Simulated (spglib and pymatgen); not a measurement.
# AlNi$_{4}$Ge in Pmc2₁

Space group Pmc2₁ (No. 26); a = 3.7677 Å, b = 7.2774 Å, c = 4.9551 Å, α = 90.00°, β = 90.00°, γ = 90.00°

| atom | site | symmetry | x | y | z |
|---|---|---|---|---|---|
| Al | 2b | m.. | 0.5000 | 0.1401 | 0.3118 |
| Ni | 2b | m.. | 0.5000 | 0.4688 | 0.4457 |
| Ni | 2a | m.. | 0.0000 | 0.0215 | 0.5661 |
| Ni | 2b | m.. | 0.5000 | 0.1880 | 0.8339 |
| Ni | 2a | m.. | 0.0000 | 0.3206 | 0.1606 |
| Ge | 2a | m.. | 0.0000 | 0.6498 | 0.1818 |

In the conventional cell, repeated periodically, the Ni atom at (0.0000, 0.3206, 0.1606) of the first cell is removed; no atom relaxes.

Task: Give the symmetry of the changed crystal and its independent sites.

Result: Monoclinic, point group m (order 2, from 4), Pearson symbol mP11. (No energy is implied.) Sites in one of the equivalent settings:

Space group Pm (No. 6); a = 4.9551 Å, b = 3.7677 Å, c = 7.2774 Å, α = β = γ = 90.00°

| atom | site | symmetry | x | y | z |
|---|---|---|---|---|---|
| Al | 1b | m | 0.1882 | 0.5000 | 0.1401 |
| Al | 1b | m | 0.6882 | 0.5000 | 0.8599 |
| Ni | 1b | m | 0.5543 | 0.5000 | 0.5312 |
| Ni | 1b | m | 0.0543 | 0.5000 | 0.4688 |
| Ni | 1a | m | 0.4339 | 0.0000 | 0.9785 |
| Ni | 1a | m | 0.9339 | 0.0000 | 0.0215 |
| Ni | 1b | m | 0.6661 | 0.5000 | 0.1880 |
| Ni | 1b | m | 0.1661 | 0.5000 | 0.8120 |
| Ni | 1a | m | 0.3394 | 0.0000 | 0.3206 |
| Ge | 1a | m | 0.8182 | 0.0000 | 0.3502 |
| Ge | 1a | m | 0.3182 | 0.0000 | 0.6498 |

The structure is the DFT-relaxed one (GGA, GGA+U or r2SCAN) of Materials Project entry mp-1228880. Worked out with spglib and pymatgen to 0.01 Å.
